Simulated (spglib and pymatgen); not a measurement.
## CoNiTe4 in C2/m

Space group C2/m (No. 12); a = 12.9201 Å, b = 3.8233 Å, c = 6.6286 Å, α = γ = 90.00°, β = 120.82°

```
atom  site  symmetry       x       y       z
----  ----  --------  ------  ------  ------
Co      2a       2/m  0.0000  0.0000  0.0000
Ni      2d       2/m  0.0000  0.5000  0.5000
Te      4i         m  0.1157  0.0000  0.4446
Te      4i         m  0.3831  0.0000  0.0461
```

Q: List all atoms of the conventional cell.

A: 12 atoms, in fractional coordinates:

```tsv
atom	x	y	z
Co	0.0000	0.0000	0.0000
Co	0.5000	0.5000	0.0000
Ni	0.0000	0.5000	0.5000
Ni	0.5000	0.0000	0.5000
Te	0.1157	0.0000	0.4446
Te	0.3843	0.5000	0.5554
Te	0.6157	0.5000	0.4446
Te	0.8843	0.0000	0.5554
Te	0.1169	0.5000	0.9539
Te	0.3831	0.0000	0.0461
Te	0.6169	0.0000	0.9539
Te	0.8831	0.5000	0.0461
```

Coordinates from mp-1226054 of the Materials Project (computed, not measured). By spglib and pymatgen, symprec 0.01 Å.
